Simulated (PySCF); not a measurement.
Members of the series nitrenes, diatomics and small unsaturated species; each row names its spin state. Isolated molecules, 0 K electronic values unless said otherwise. One relaxed conformer stands for each flexible species; it need not be the lowest. Strings in code marks are SMILES.

These are PySCF with PBE-D3(BJ)/def2-TZVP // B3LYP-D3(BJ)/def2-TZVP values and carry that method's errors. 

A: multiplicity 3 (`[CH+]` (excited triplet))
B: multiplicity 3 (`[Al][Cl]` (excited triplet))
C: multiplicity 3 (`[F][Al]` (excited triplet))

A design calls for the lowest highest occupied spin orbital in this set. Which member fits?

A (-16.94 eV); next is B (-3.33 eV).
